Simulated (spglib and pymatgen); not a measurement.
Space group Cccm (No. 66); a = 5.931 Å, b = 10.546 Å, c = 10.587 Å, α = β = γ = 90.00°

```tsv
atom	site	symmetry	x	y	z
Sr	4b	222	0.0000	0.5000	0.2500
Al	8l	..m	0.0011	0.2394	0.5000
S	8l	..m	0.2659	0.0892	0.0000
S	8k	..2	0.2500	0.2500	0.3389
```

**Question.** How many optical modes are there at Γ, of which symmetry, and which show in IR and Raman spectra?

**Answer.** Point group mmm, 14 atoms in the primitive cell, 42 modes. Γ = 5Ag + 6B1g + 5B2g + 5B3g + 3Au + 4B1u + 7B2u + 7B3u. Acoustic: B1u + B2u + B3u. IR active: 3B1u + 6B2u + 6B3u. Raman active: 5Ag + 6B1g + 5B2g + 5B3g. Silent: 3Au. (Labels as in phonopy's character tables, standard setting.)

The structure is the DFT-relaxed one (GGA, GGA+U or r2SCAN) of Materials Project entry mp-1104378. Worked out with spglib and pymatgen to 0.01 Å.
